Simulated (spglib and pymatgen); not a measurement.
# YSi3Ni: a form to analyse

Space group Cmmm (No. 65); a = 3.916 Å, b = 20.938 Å, c = 3.960 Å, α = β = γ = 90.00°

| atom | site | symmetry | x | y | z |
|---|---|---|---|---|---|
| Y | 4j | m2m | 0.5000 | 0.1688 | 0.5000 |
| Si | 4i | m2m | 0.0000 | 0.4438 | 0.0000 |
| Si | 4i | m2m | 0.0000 | 0.2175 | 0.0000 |
| Si | 4j | m2m | 0.5000 | 0.4438 | 0.5000 |
| Ni | 4i | m2m | 0.0000 | 0.1098 | 0.0000 |

Question: Which reflections appear in the electron diffraction pattern down [210]?

Answer: one of each Friedel pair, out to 0.74 1/Å (kinematic intensities, thin crystal, no double diffraction; above 0.5 % of the strongest):

```tsv
hkl	g (1/Å)	d (Å)	I (%)
001	0.253	3.960	0.9
002	0.505	1.980	100
2 -4 0	0.545	1.834	3.6
2 -4 2	0.743	1.346	2.3
2 -4 -2	0.743	1.346	2.3
```

Coordinates from mp-10284 of the Materials Project (computed, not measured). Worked out with spglib and pymatgen to 0.01 Å.
